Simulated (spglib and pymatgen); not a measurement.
Ce(Al2Fe)4: a form to analyse

A powder of Ce(Al2Fe)4 is tetragonal.

Simulated powder pattern, Cu Kα, λ = 1.54184 Å (kinematic, ideal powder, no thermal factors, no anomalous dispersion; the 18 strongest lines at most, above 1 %, up to 2θ = 90°):

```json
[
 {"2θ (°)": "14.26", "I/Imax (%)": "35"},
 {"2θ (°)": "20.52", "I/Imax (%)": "35"},
 {"2θ (°)": "28.74", "I/Imax (%)": "44"},
 {"2θ (°)": "28.96", "I/Imax (%)": "54"},
 {"2θ (°)": "32.22", "I/Imax (%)": "25"},
 {"2θ (°)": "35.58", "I/Imax (%)": "43"},
 {"2θ (°)": "41.10", "I/Imax (%)": "73"},
 {"2θ (°)": "41.26", "I/Imax (%)": "75"},
 {"2θ (°)": "41.74", "I/Imax (%)": "100"},
 {"2θ (°)": "46.80", "I/Imax (%)": "24"},
 {"2θ (°)": "49.17", "I/Imax (%)": "15"},
 {"2θ (°)": "59.53", "I/Imax (%)": "14"},
 {"2θ (°)": "60.02", "I/Imax (%)": "36"},
 {"2θ (°)": "67.42", "I/Imax (%)": "13"},
 {"2θ (°)": "68.45", "I/Imax (%)": "16"},
 {"2θ (°)": "75.00", "I/Imax (%)": "18"},
 {"2θ (°)": "75.33", "I/Imax (%)": "24"},
 {"2θ (°)": "89.61", "I/Imax (%)": "19"}
]
```

**Question.** What lattice and cell parameters give these lines?

**Answer.** Centring I, a = 8.785 Å, b = 8.785 Å, c = 4.974 Å, α = 90.00°, β = 90.00°, γ = 90.00°. Lines: 14.26° (110), 20.52° (101), 28.74° (220), 28.96° (211), 32.22° (310), 35.58° (301), 41.10° (400), 41.26° (321), 41.74° (202), 46.80° (222), 49.17° (312), 59.53° (440), 60.02° (422), 67.42° (620), 68.45° (323), 75.00° (631), 75.33° (602), 89.61° (642). The structure behind the pattern has space group I4/mmm (No. 139); the lines alone need not fix it.

Coordinates from mp-16486 of the Materials Project (computed, not measured). Worked out with spglib and pymatgen to 0.01 Å.
